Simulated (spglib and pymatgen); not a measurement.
## GdSbPd: a form to analyse

```cif
data_Gd2Pd2Sb2
_chemical_formula_sum 'Gd2 Sb2 Pd2'
_space_group_name_H-M_alt 'P63mc'
_space_group_IT_number 186
_space_group_name_Hall 'P 6c -2c'
_cell_length_a 4.59258
_cell_length_b 4.59258
_cell_length_c 7.52518
_cell_angle_alpha 90.000
_cell_angle_beta 90.000
_cell_angle_gamma 120.000
loop_
_atom_site_label
_atom_site_type_symbol
_atom_site_symmetry_multiplicity
_atom_site_Wyckoff_symbol
_atom_site_fract_x
_atom_site_fract_y
_atom_site_fract_z
_atom_site_occupancy
Gd1 Gd 2 a 0.00000 0.00000 0.49776 1
Sb1 Sb 2 b 0.66667 0.33333 0.22429 1
Pd1 Pd 2 b 0.33333 0.66667 0.32272 1
```

Question: Which lines does a powder of this crystal give with Co Kα radiation (λ = 1.79026 Å)?

Answer: Simulated powder pattern, Co Kα, λ = 1.79026 Å (kinematic, ideal powder, no thermal factors, no anomalous dispersion; the 30 strongest lines at most, above 1 %, up to 2θ = 90°):

```
2θ (°)  I/Imax (%)         hkl
------  ----------  ----------
26.01          3.0  (1 0 -1 0)
27.53          2.4      (0002)
29.50           12  (1 0 -1 1)
38.23          100  (1 0 -1 2)
45.89           74  (1 1 -2 0)
49.91           20  (1 0 -1 3)
54.35          2.0  (1 1 -2 2)
55.49          2.1  (2 0 -2 1)
56.82          4.5      (0004)
61.21           26  (2 0 -2 2)
63.52          5.9  (1 0 -1 4)
70.12          7.2  (2 0 -2 3)
74.78          1.8  (2 1 -3 1)
75.92           12  (1 1 -2 4)
78.98          8.1  (1 0 -1 5)
79.77           25  (2 1 -3 2)
81.84          3.0  (2 0 -2 4)
84.94           13  (3 0 -3 0)
87.93          8.2  (2 1 -3 3)
```

The structure is the DFT-relaxed one (GGA, GGA+U or r2SCAN) of Materials Project entry mp-21061. (spglib and pymatgen; tolerance 0.01 Å.)
